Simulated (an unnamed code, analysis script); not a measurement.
## Linear Fe chain, spacing 2.202 Å: which texture of moments is lowest: cost of one run

unnamed code; unnamed-code DFT on spinors from a typed pattern of moment directions; PBE+U, PAW default. The cell holds 3 atoms.

input.yaml

```yaml
crystal:
  lattice:
    - [12.0, 0.0, 0.0]
    - [0.0, 12.0, 0.0]
    - [0.0, 0.0, 6.606]
  atoms:
    - { symbol: Fe, position: [0.5, 0.5, 0.0], spin: 2.97, spin_axis: [1.0, 0.0, 0.0] }
    - { symbol: Fe, position: [0.5, 0.5, 0.3333333333], spin: 2.97, spin_axis: [-0.5, 0.866025, 0.0] }
    - { symbol: Fe, position: [0.5, 0.5, 0.6666666667], spin: 2.97, spin_axis: [-0.5, -0.866025, 0.0] }
kpoints:
  mp_grid: { grid: [1, 1, 14] }
hamiltonian:
  xc: pbe
  hubbard: { sites: [{ species: Fe, l: d, u_eff: 2.0 }] }
scf:
  occupations: { method: fermi_dirac, width: 0.05 }
  max_iter: 120
  convergence: { dr2_threshold: 1.0e-08 }
basis:
  ecutwfc: 420.0
magnetization:
  noncollinear: true
```

Run with:

```console
dft run input.yaml --threads 4 --pin off --max-ram 8192MiB --backend cpu --events-out ev --progress --plain --runs-dir out
```

For reference, a run of the same kind (3 atoms, 14 k-points, 58 bands, 18,503 plane waves and two-component spinors; 119 SCF cycles) took 9.6 min and 3.3 GiB on the same hardware.

In doubt: warnings of the run leave room for a lower electronic state (in some of the runs), so energies may not be the lowest and differences between runs may mislead.

**Question.** How long does this run take on 4 threads of Arm Neoverse V2, shared host, and how much memory does it need?

A cutoff of 420 eV is a sphere of radius 10.5 Å⁻¹, so a cell of 951 Å³ holds about V·G³/6π² = 18,591 plane waves. Symmetry cuts the 1×1×14 mesh from 14 to 8 points. The run has 8 k-points, 58 bands, 18,503 plane waves and two-component spinors. Taking the work of a cycle as k-points × spins × bands × plane waves, that is 0.57 times the reference, or 5.5 min at the reference's 119 cycles. The run needed 73 SCF cycles, which makes it about 3.4 min. One copy of the wavefunctions takes 0.26 GiB at 16 bytes a coefficient, against 0.45 GiB in the reference; grids, projectors and work arrays come on top. Measured: about 3.8 min, with a peak of 2.9 GiB. The estimate holds within 25 %.

[Logs and program files are shortened in this print: banners, set-up blocks, solver, clock and traceback lines can be left out without a mark of their own.]

[Logs are printed without paths, hosts, clocks, repeated set-up lines and the standing remarks that a program may print on its own settings, such as how far it seeks lower states.]

[Hosts, paths, dates, database ids (printed as entryN), source tags and the programs' standing remarks are cut or masked in the printed files.]
